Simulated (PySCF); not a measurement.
Gas-phase reaction: SnH3Cl + NH → SnHCl + NH3

Method: PySCF energies plus ideal-gas RRHO corrections (1 bar). † marks an energy on the PBE0/def2-TZVP geometry and frequencies; other levels use their own. MP2 and CCSD(T) freeze the core. Open shells (unrestricted): NH (multiplicity 3); the rest are closed-shell singlets. B3LYP is the form with VWN-RPA correlation. Sn: scalar-relativistic def2 core potential, no spin-orbit coupling. SnH3Cl, SnHCl: computed as isolated molecules; such fragments, hydroxides, amides, oligomers or adducts are transient or little studied in the gas. MP2 isn't extrapolated to the basis-set limit; its ΔH°(298 K) is -334.9 kJ in def2-SVP and -377.7 kJ in def2-TZVPP. CCSD(T) isn't extrapolated to the basis-set limit; its ΔH°(298 K) is -319.8 kJ in def2-SVP and -342.9 kJ in def2-TZVPP. The harmonic model lacks anharmonicity and excited electronic states, which grow with temperature; levels with a mode under 35 cm⁻¹ are left out.

```tsv
level	ΔE electronic, kJ	ΔH°(298 K), kJ	ΔS°(298 K), J/K	ΔG°(1600 K), kJ
B3LYP/def2-TZVP†	-404	-373	9	-368
BLYP/def2-TZVP†	-422	-392	9	-387
CCSD(T)/def2-TZVPP†	-373	-343	9	-338
MP2/def2-SVP†	-365	-335	9	-329
PBE/def2-SVP	-414	-384	9	-378
PBE/def2-TZVP†	-420	-390	9	-385
PBE0/def2-QZVP†	-395	-365	9	-359
r2SCAN/def2-TZVP†	-379	-349	9	-343
ωB97X-V/def2-TZVP†	-381	-351	9	-345
```
ΔH° is lowest at BLYP/def2-TZVP† and highest at MP2/def2-SVP†. No reference value is set beside these.
